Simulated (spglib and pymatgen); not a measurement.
# Sr$_{12}$Sn$_{4}$N$_{3}$ in P4/mmm

Space group P4/mmm (No. 123); a = b = 5.251 Å, c = 21.191 Å, α = β = γ = 90.00°

```csv
atom,site,symmetry,x,y,z
Sr,2h,4mm,0.5000,0.5000,0.1368
Sr,2h,4mm,0.5000,0.5000,0.3775
Sr,2f,mmm.,0.0000,0.5000,0.0000
Sr,4i,2mm.,0.0000,0.5000,0.2550
Sr,2e,mmm.,0.0000,0.5000,0.5000
Sn,2g,4mm,0.0000,0.0000,0.1168
Sn,2g,4mm,0.0000,0.0000,0.3750
N,2h,4mm,0.5000,0.5000,0.2500
N,1d,4/mmm,0.5000,0.5000,0.5000
```

Q: Do the factor-group analysis of the Γ-point phonons.

A: Point group 4/mmm, 19 atoms in the primitive cell, 57 modes. Γ = 6A1g + B1g + 7Eg + 9A2u + 3B2u + 12Eu. Acoustic: A2u + Eu. IR active: 8A2u + 11Eu. Raman active: 6A1g + B1g + 7Eg. Silent: 3B2u. (Labels as in phonopy's character tables, standard setting.)

Structure: Materials Project mp-1218874, relaxed with DFT. (spglib and pymatgen; tolerance 0.01 Å.)
